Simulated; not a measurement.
A run for the program: R-CCSD(T)/aug-cc-pV(T+d)Z on PH3 (SMILES P). Files ending in .json are basis or fitting sets from the Basis Set Exchange.

Input for the program:
```yaml
crystal:
  periodic: [false, false, false]
  atoms:
    - {symbol: P, position_ang: [0.22906964, 0.89452409, 0.17400230]}
    - {symbol: H, position_ang: [-0.26170783, -0.39410223, -0.14520130]}
    - {symbol: H, position_ang: [-1.05944408, 1.44542373, 0.37322003]}
    - {symbol: H, position_ang: [0.31329521, 1.31271095, -1.17919570]}
basis:
  gaussian:
    orbitals: aug-cc-pV_T+d_Z.json
magnetization: {spin_polarized: false}
correlation: {method: ccsd_t, electrons: outside_noble_gas}
scf: {lower_state_search: off}
```

It printed:

```
WARN dft: RAYON_NUM_THREADS=1 ignored (pool sized by the plan → 1); use --threads N
Functional definition: HF
these checks for a lower state are left out or cut short: stability, starts, cluster_reference, orbital_swaps, neighbouring_geometries, increment
integrals: 0.20 GiB planned
685 factors; integrals over basis functions are off by at most 1.2e-3 eV
mean field: 0.20 GiB planned
mean field evaluation 1: about -9319.0169 eV, gradient 9.9e0 eV
mean field evaluation 2: about -9319.0170 eV, gradient 9.9e0 eV
mean field evaluation 4: about -9319.6350 eV, gradient 1.1e0 eV
mean field evaluation 8: about -9319.6441 eV, gradient 4.5e-4 eV
mean field -9319.64410919 eV, -342.4906039312 hartree, gradient 1.3e-6 eV, S^2 0.000000; 0 other end points of the search recorded, 0 dependent functions left out
5 core orbitals not correlated
reference -9319.64410919 eV, -342.4906039312 hartree; 4, 4 occupied and 115, 115 virtual orbitals, 685 factors
second order -4.71064140 eV of doubles, -0.00000000 eV of singles
coupled cluster: 0.49 GiB planned
cycle   1  -5.26007526 eV  change   -5.5e-1 eV  update   5.8e-2
cycle   2  -5.46647013 eV  change   -2.1e-1 eV  update   2.0e-2
cycle   3  -5.47865905 eV  change   -1.2e-2 eV  update   5.6e-3
cycle   4  -5.47661642 eV  change    2.0e-3 eV  update   1.9e-3
cycle   5  -5.47604083 eV  change    5.8e-4 eV  update   5.0e-4
cycle   6  -5.47603000 eV  change    1.1e-5 eV  update   1.5e-4
cycle   7  -5.47604926 eV  change   -1.9e-5 eV  update   4.9e-5
cycle   8  -5.47605174 eV  change   -2.5e-6 eV  update   1.5e-5
cycle   9  -5.47604936 eV  change    2.4e-6 eV  update   4.6e-6
perturbative correction -0.19410105 eV, -0.0071330822 hartree
Total energy: -9325.31425961 eV, -342.6989781155 hartree
Checks for a lower state left out: stability, starts, cluster_reference, orbital_swaps, neighbouring_geometries, increment
```

The run converged.

Cost: roughly 8 core-seconds.
